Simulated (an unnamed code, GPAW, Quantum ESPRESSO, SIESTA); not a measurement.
## Be₃Fe (P1, 4 atoms in the cell) computed with different codes at matched settings

Self-consistent single point.

```
CELL_PARAMETERS angstrom
      3.23900     0.00000     0.00000
      0.00000     3.23900     0.00000
      0.00000     0.00000     3.23900
ATOMIC_POSITIONS crystal
  Be 0.00634 0.49949 0.49939
  Be 0.49241 0.00658 0.50304
  Be 0.49539 0.50074 0.99352
  Fe 0.00586 0.99318 0.00404
```
Moments meant for the start (each program seeds them in its own way; μB, in the order of the atoms Be Be Be Fe): 0.0 0.0 0.0 4.0.

Shared settings, as the unnamed code writes them: kpoints.mp_grid.grid = 5 5 5; scf.occupations.method = gaussian; scf.occupations.width = 0.2 eV. Potentials and cutoffs stand in the table.

```csv
code,model,pressure (GPa),largest force (eV/Å),size of the net moment (μB/atom),cutoff
SIESTA,"GGA PBEsol, numerical atomic orbitals TZP, PseudoDojo PBEsol standard norm-conserving potentials (rewritten from UPF to PSML)",-6.04,0.619,0.41,grid 350 Ry
Quantum ESPRESSO,"PBEsol, PSlibrary ultrasoft (PBE) pseudopotentials",-3.14,0.575,0.38,55 Ry
unnamed code,"PBEsol, PAW files made with PBE",-2.82,0.571,0.38,default
GPAW,"PBEsol, GPAW PAW datasets PBEsol (made by gpaw-setup)",-2.09,0.582,0.38,800 eV
```

Size of the force on each atom (eV/Å): Sizes of forces hide their directions.

| code | Be1 | Be2 | Be3 | Fe4 |
|---|---|---|---|---|
| SIESTA | 0.249 | 0.478 | 0.398 | 0.619 |
| Quantum ESPRESSO | 0.204 | 0.415 | 0.344 | 0.575 |
| unnamed code | 0.206 | 0.416 | 0.345 | 0.571 |
| GPAW | 0.208 | 0.421 | 0.349 | 0.582 |

On the unnamed code's run: with one magnetic atom in the cell only a parallel order is possible.

The spread over the programs that give each value: pressure within 3.95 GPa; largest force within 0.048 eV/Å; size of the net moment within 0.03 μB/atom.

SIESTA uses small atom-centred bases, whose incompleteness enters pressures, forces and empty levels differently from a plane-wave cutoff. The unnamed code's pressure is given at a fixed set of plane waves, as the other plane-wave codes print theirs; with its correction for the finite basis it is -2.76 GPa. In the pressure, SIESTA (by 3.22) lies more than 1 GPa from the median of the plane-wave programs.

On the base mesh (6 6 6) the same programs gave: the unnamed code pressure -2.90 GPa; Quantum ESPRESSO pressure -3.42 GPa; GPAW pressure -2.19 GPa; SIESTA pressure -6.12 GPa.

The starting cell comes from a database of computed structures (which also holds hypothetical and non-ambient phases and stackings), without a prior relaxation at this level. Its atoms were displaced at random from the sites of space group no. 221.

Keys are those of the unnamed code.
